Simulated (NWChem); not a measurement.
Isomers of C2H4ClFSi, each optimised at B3LYP/6-31G* with NWChem, gas phase unless a solvent is named. Flexible species stand in one conformer each, which need not be the lowest. Pople sets run with spherical d functions. Shieldings are non-relativistic GIAO values without spin-orbit effects.

A: F/C(Cl)=C\[SiH3]
B: C(/F)=C(/Cl)[SiH3]
C: F/C([SiH3])=C\Cl
D: Cl[SiH2]/C=C\F

Rank them by 29Si shift against tetramethylsilane, PBE0/pcSseg-1 (ppm), lowest first.

A (-83.4), C (-77.2), B (-69.9), D (-18.5)
